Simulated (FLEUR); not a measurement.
Checking a run of FLEUR on Ir (Fm-3m, 1 atom in the cell). The aim is a self-consistent single point with DFT, PBE, all-electron FLAPW (FLEUR), scalar-relativistic valence.

Cell that was meant: a = 2.7892 Å, b = 2.7892 Å, c = 2.7892 Å, α = 60.00°, β = 60.00°, γ = 60.00°.

Part of the input:

```xml
   </comment>
   <calculationSetup>
      <cutoffs Kmax="4.1" Gmax="16.4" GmaxXC="16.4" numbands="0"/>
      <scfLoop itmax="100" minDistance="1.0" maxIterBroyd="99" imix="Anderson" alpha="0.05" precondParam="0.0" spinf="2.0"/>
      <coreElectrons ctail="T" frcor="F" kcrel="0" coretail_lmax="0"/>
      <xcFunctional name="pbe" relativisticCorrections="F"/>
      <magnetism jspins="1"/>
      <soc l_soc="F" theta="0.0" phi="0.0" spav="F"/>
      <expertModes spex="0" secvar="F"/>
      <geometryOptimization l_f="F" forcealpha="1.0" forcemix="BFGS" epsdisp="0.00001" epsforce="0.00001"/>
      <ldaU l_linMix="F" mixParam="0.05" spinf="1.0"/>
   </calculationSetup>
   <cell>
```

Output, abridged:

```
      Welcome to FLEUR        (www.flapw.de)
      MaX-Release 8.1          (www.max-centre.eu)

 ========== k-point set info ==========
 Selected k-point list: default-1
 k-point list type: mesh
 10 x 10 x 10
 Number of k points: 47

 ------------Calculation Setup---------------------------
 Number of basis functions:          132
 Iteration:     1   Distance:      15.67731682 me/bohr^3
 Iteration:     2   Distance:      14.48645602 me/bohr^3
 Iteration:     3   Distance:       6.35007027 me/bohr^3
 Iteration:     4   Distance:       1.26122352 me/bohr^3
 Iteration:     5   Distance:       1.11263739 me/bohr^3
 Iteration:     6   Distance:       0.11256587 me/bohr^3
 Run finished successfully
 Stop message:
   all done

[file out, last iteration]
             iter=      6
[...]
          total density-effective poten   -3.1301947835E+04
          total charge density-energy d   -3.4916868183E+02
 Updated energy parameters for spin:           1
[...]
 fermi energy and band-weighting factors:

[...]
FERMIE:
          first approx. to ef    (T=0)  :   0.582139 htr   (energy of the highest occ. eigenvalue)
          number of occ. states  (T=0)  :        357
          first approx. to seigv (T=0)  :  -3.414260 htr
          sum of weights of occ. states :   7.512000
          sum of semicore charge        :   0.000000 e
          fermi energy=   0.58215 har   work function= -15.84123 ev
          number of valence electrons=  15.00000
   [... lines left out ...]
          total moment                 =     0.00000
 Direct bandgap for spin            1 :    1.9328648547195293E-002  Htr
 ---->    free energy=                    -17858.1430546287 htr
   [... lines left out ...]
                       FX_TOT= 0.000000 FY_TOT= 0.000000 FZ_TOT= 0.000000
No new postions, force convergence required= 0.00001; max force distance= 0.00000
---->    distance of charge densities for spin  1                 it=    6:     0.112566 me/bohr**3
GENERALIZED ANDERSON MIXING: alpha=   0.05000 History-length=5
     ******* it=  6  is completed********
```

Q: Is anything amiss in this input, and did it matter?

A: The run is not sound. The fault is a convergence threshold that is too loose. A loop that stops early leaves an energy error of second order in the density error, but errors of first order in forces and stress. To fix it, tighten the threshold. The run converged in 6 iterations without an error; against the sound input the total energy goes up by 4.3 meV/atom.

An input that runs soundly differs in these lines (not the only fix; some lines may just follow from the change or write a value another way):
```diff
-      <scfLoop itmax="100" minDistance="1.0" maxIterBroyd="99" imix="Anderson" alpha="0.05" precondParam="0.0" spinf="2.0"/>
+      <scfLoop itmax="100" minDistance="0.00001" maxIterBroyd="99" imix="Anderson" alpha="0.05" precondParam="0.0" spinf="2.0"/>
-      <geometryOptimization l_f="F" forcealpha="1.0" forcemix="BFGS" epsdisp="0.00001" epsforce="0.00001"/>
+      <geometryOptimization l_f="T" forcealpha="1.0" forcemix="BFGS" epsdisp="0.00001" epsforce="0.00001"/>
```

With that input, the run converged in 13 iterations: total energy -485944.8326 eV; Fermi level (on the code's own zero) 15.84 eV (DFT, PBE, all-electron FLAPW (FLEUR), scalar-relativistic valence).

On the sound input: the starting cell comes from a database of computed structures (which also holds hypothetical and non-ambient phases and stackings), without a prior relaxation at this level. Its lattice was rescaled by a random factor within 2.5 % of one. Spin-orbit coupling is off. Spin polarisation is off. Values depend on the basis (sphere radii, cutoffs, local orbitals), which need not be converged. The log's line on a gap gives a spacing of levels on this mesh, which the program prints for metals too.
